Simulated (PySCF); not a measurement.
Gas-phase reaction: 2 SeO2 + 2 GeO ⇌ 2 GeSe + 3 O2

Method: PySCF energies plus ideal-gas RRHO corrections (1 bar). † marks an energy on the PBE0/def2-TZVP geometry and frequencies; other levels use their own. CCSD(T) freezes the core. 6-31G* has spherical d functions here. Open shells (unrestricted): O2 (multiplicity 3); the rest are closed-shell singlets. B3LYP is the form with VWN-RPA correlation. Ge, Se: all electrons, no relativistic terms. CCSD(T) isn't extrapolated to the basis-set limit. Warning, large T1 diagnostic: GeO, SeO2 (CCSD(T)/def2-SVP†).

CCSD(T)/def2-SVP† gives ΔH°(298 K) = 329 kJ.

Task: What do ωB97M-V/def2-TZVP†, PBE0/def2-TZVP, B3LYP/6-31G* give?

Result: ωB97M-V/def2-TZVP†: 459 kJ; PBE0/def2-TZVP: 381 kJ; B3LYP/6-31G*: 310 kJ. For scale, ΔH°(298 K) is 329 kJ at this level, 459 kJ at ωB97M-V/def2-TZVP†, and runs from -124 to 1432 kJ over the 20 levels computed.
